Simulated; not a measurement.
## Quick settings and what they miss: Ge (P1, 8 atoms in the cell)

Self-consistent single point.

```xyz
8
Lattice="4.3368 -2.9986 0.0000 4.3368 2.9986 0.0000 0.0000 0.0000 5.7505" Properties=species:S:1:pos:R:3 pbc="T T T"
Ge     2.5836     0.0503     2.9111
Ge     6.0313    -0.0176     2.8468
Ge     1.8241     0.0771    -0.0241
Ge     6.9228    -0.0726    -0.1143
Ge     4.3109    -0.9578     4.8726
Ge     4.4866     0.9907     0.9461
Ge     4.2405    -2.0603     1.9851
Ge     4.2947     1.9902     3.8282
```

Method: LDA (PW92), harder PAW files (source: dft) made with PBE (plane waves).

Base settings: basis.ecutwfc = 820 eV; kpoints.mp_grid.grid = 4 4 4; hamiltonian.xc = lda; hamiltonian.pseudopotentials = {kind: paw, source: dft}; scf.occupations.method = cold; scf.occupations.width = 0.1 eV.

Tight run (finer mesh or higher cutoff; not a proven limit): basis.ecutwfc: 820 eV → 1150 eV; kpoints.mp_grid.grid: 4 4 4 → 6 6 6; scf.convergence.dr2_threshold: default (1e-07 eV) → 1e-09 eV. It gave Fermi level (on the code's own zero) 12.49 eV; pressure -1.40 GPa; largest force (vector length) 0.297 eV/Å.

Quick runs, as changes from the base:
- A: the base itself
- B: basis.ecutwfc: 820 eV → 410 eV; kpoints.mp_grid.grid: 4 4 4 → 2 2 2; hamiltonian.xc: lda → pbesol [PBEsol]
- C: basis.ecutwfc: 820 eV → 410 eV; scf.occupations.method: cold → methfessel_paxton; scf.occupations.width: 0.1 eV → 0.5 eV
- D: basis.ecutwfc: 820 eV → 490 eV; kpoints.mp_grid.grid: 4 4 4 → 6 6 6; scf.occupations.method: cold → fermi_dirac; scf.occupations.width: 0.1 eV → 0.136 eV; kpoints.mp_grid.shift: default → 0.5 0.5 0.5
- E: hamiltonian.xc: lda → pbesol; scf.occupations.method: cold → gaussian; scf.occupations.width: 0.1 eV → 0.2 eV; kpoints.mp_grid.shift: default → 0.5 0.5 0.5 [PBEsol]

Energies are extrapolated to zero smearing width, which holds to low order in the width alone.

Dashes: energy of B, E, another energy zero; time of B, C, under 30 s.

† marks runs with another functional, U, potentials or spin treatment: their distance from the tight run is not a convergence error alone.

The count of work is k-points × plane waves × bands × iterations; it is no time. Core times come from one kind of shared machine and are given to one figure; runs under 30 s give none.

Pressures in the table are the program's without its Pulay estimate, at a fixed set of plane waves; the tight run's value above holds the estimate.

The starting cell comes from a database of computed structures (which also holds hypothetical and non-ambient phases and stackings), without a prior relaxation at this level. Its atoms were displaced at random from the sites of space group no. 64.

| run | energy less tight (meV/atom) | pressure less tight (GPa) | largest miss in a force vector (eV/Å) | count of work / tight | core time / tight (rough) |
|---|---|---|---|---|---|
| A | 15.1 | -0.06 | 0.178 | 0.14 | 0.2 |
| B† | – | -336.04 | 0.375 | 0.011 | – |
| C | 8394.9 | -337.92 | 0.153 | 0.057 | – |
| D | 1889.7 | -106.72 | 0.061 | 0.20 | 0.3 |
| E† | – | 1.60 | 0.132 | 0.14 | 0.2 |

Among the runs at the tight run's level, the energy misses run from 15.1 to 8394.9 meV/atom.

Left out of this page: 1 run of the series outside the window shown, repeating another row's setting, or not comparable.

Keys are those of the program.
